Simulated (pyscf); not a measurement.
Thermochemistry of product channels of [Cl–Ti(Cl)–Cl]• + ammonia (NH₃) on the doublet surface, in eV, from ωB97M-D3(BJ)/def2-TZVP energies (ideal gas, 1 atm, RRHO with modes under 100 cm⁻¹ raised to 100, one conformer, R ln 2 for rigid chiral ones). PySCF, gas phase, ωB97X-D3(BJ)/def2-SVP geometries.

```csv
products,ΔE,ΔH(298 K),ΔG(298 K),ΔG(600 K)
Cl–TiH(Cl)–Cl + amino radical (NH₂•),+2.81,+2.59,+2.58,+2.56
Cl–TiH(Cl)–Cl + NH [triplet] + H atom (H•),+7.06,+6.57,+6.25,+5.90
[H₂N–Ti(Cl)–Cl]• + hydrogen chloride (HCl),+0.83,+0.72,+0.70,+0.66
H₂N–TiH(Cl)–Cl + Cl atom (Cl•),+3.12,+2.99,+3.06,+3.11
```

These are energies of the channels, which say nothing of barriers. Left out: orbital degeneracy and the spin-orbit lowering of Cl. Open-shell species with a d-block atom are single-reference here; other states, and whether the spin sits on metal or ligand, were not checked.
